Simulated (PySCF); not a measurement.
Gas-phase reaction: Sb2 + 6 HCl = 2 SbH3 + 3 Cl2

Energies from PySCF, thermal terms from the rigid-rotor harmonic-oscillator model, ideal gas at 1 bar. † marks an energy on the PBE0/def2-TZVP geometry and frequencies. MP2 freezes the core. All species are closed-shell singlets. Sb: scalar-relativistic def2 core potential, no spin-orbit coupling. MP2 isn't extrapolated to the basis-set limit; its ΔH°(298 K) is 716.8 kJ in def2-SVP and 663.5 kJ in def2-TZVPP. The harmonic model lacks anharmonicity and excited electronic states, which grow with temperature; levels with a mode under 35 cm⁻¹ are left out.

ΔH° and ΔS° at 298 K: HF/def2-TZVP† 572 kJ, -243 J/K; M06-2X/def2-TZVP† 514 kJ, -243 J/K; MP2/def2-TZVPP† 664 kJ, -243 J/K; PBE0/def2-QZVP† 536 kJ, -243 J/K.

Task: With the heat capacities included, give log10 K (1 bar) at 1000, 1200, 1400, 1600, 2000 K from HF/def2-TZVP†, M06-2X/def2-TZVP†, MP2/def2-TZVPP†, PBE0/def2-QZVP†.

Result: 
| T (K) | HF/def2-TZVP† | M06-2X/def2-TZVP† | MP2/def2-TZVPP† | PBE0/def2-QZVP† |
|---|---|---|---|---|
| 1000 | -42.7 | -39.7 | -47.5 | -40.8 |
| 1200 | -37.7 | -35.2 | -41.7 | -36.1 |
| 1400 | -34.0 | -31.9 | -37.5 | -32.7 |
| 1600 | -31.3 | -29.4 | -34.3 | -30.1 |
| 2000 | -27.4 | -25.9 | -29.8 | -26.5 |
